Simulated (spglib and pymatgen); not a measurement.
## Yb$_{5}$Bi$_{3}$ structure problem

An unreduced description of a crystal follows.

```xyz
32
Lattice="2.1744 -8.4506 9.5224 -14.0146 7.8612 0.1301 -12.5610 -1.7368 1.3270" Properties=species:S:1:pos:R:3 pbc="T T T"
Bi   -16.2833     0.5889     4.1708
Bi   -20.5276     0.3893     5.6925
Bi    -3.0324    -2.2293     3.4119
Bi   -17.1085    -6.0742    10.6714
Bi   -11.4941    -0.9223     5.2022
Bi   -13.2179    -3.3629     8.7230
Bi     0.0329    -6.1811     7.9641
Bi   -12.7557     3.6374     3.3341
Bi    -8.0937    -7.4157     9.9646
Bi    -8.8575    -2.3727     9.3357
Bi   -17.5280    -1.3981     8.7144
Bi    -7.2028    -2.9169     4.9944
Yb   -11.4871    -0.5172     8.4425
Yb   -13.1383     0.5842     2.7882
Yb    -7.1476    -4.9388     7.6801
Yb   -23.6725     0.3940     7.0752
Yb    -9.2267    -0.8506     3.0237
Yb   -16.4603    -4.2508     8.0152
Yb   -10.2578    -3.5065     6.4512
Yb    -6.9358     1.3285     1.2242
Yb    -1.0086    -4.2956     5.3826
Yb    -3.0876    -0.2074     0.7262
Yb   -14.5208    -1.2329     6.3876
Yb     0.0225    -1.6397     1.9551
Yb   -22.2901     2.2111     3.4758
Yb   -18.7337     2.8565     4.3320
Yb   -16.1077     2.9234     1.6792
Yb   -20.3506     5.2290     1.8482
Yb   -10.5883    -5.2184     9.6163
Yb    -5.5161    -0.1414     4.2044
Yb    -3.2994    -6.4747     7.1821
Yb   -20.7032    -1.9451     8.1842
```

Problem. Reduce this cell to its standard setting and name the space group.

Solution. Orthorhombic, point group mmm, Pearson symbol oP32; the primitive cell holds 32 atoms. Sites, in one of the equivalent choices of origin:

Space group Pnma (No. 62); a = 12.7498 Å, b = 9.7810 Å, c = 8.4350 Å, α = β = γ = 90.00°

| atom | site | symmetry | x | y | z |
|---|---|---|---|---|---|
| Yb | 8d | 1 | 0.0745 | 0.0437 | 0.1959 |
| Yb | 4c | .m. | 0.2301 | 0.2500 | 0.8181 |
| Yb | 4c | .m. | 0.0048 | 0.2500 | 0.5353 |
| Yb | 4c | .m. | 0.2895 | 0.2500 | 0.3481 |
| Bi | 8d | 1 | 0.3287 | 0.0127 | 0.0659 |
| Bi | 4c | .m. | 0.0168 | 0.7500 | 0.0789 |

The structure is the DFT-relaxed one (GGA, GGA+U or r2SCAN) of Materials Project entry mp-567280. (spglib and pymatgen; tolerance 0.01 Å.)
